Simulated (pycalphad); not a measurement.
All values are pycalphad results on the COST 507 light-alloy database (1999) (1 atm), not direct measurements. The database dates from 1999; later assessments differ in places, in temperatures and in the compounds included. Amounts are mole fractions of atoms.

Q: Give the equilibrium state of Al-0.4603Ti (wt.%) at 750 K.

A: fcc, fraction 0.999, with 0.40 Ti wt.%; AL3M_D022, fraction 0.001, with 37.2 Ti wt.%.

Q: Give the equilibrium state of Al-0.4603Ti (wt.%) at 1050 K.

A: 
```
T = 1050.00 K, P = 101325 Pa, N = 1 mol of atoms
G = -46685 J/mol, H = 32275 J/mol, S = 75.20 J/(mol K)  (SER reference)
chemical potentials (J/mol): Al -46416, Ti -149769
phase             fraction      x(Al)      x(Ti)
LIQUID              0.9995     0.9975     0.0025
AL3M_D022           0.0005     0.7500     0.2500
```

Database names, with the compositions (at.%) that they take in these runs: AL3M_D022: Al 75 Ti 25.
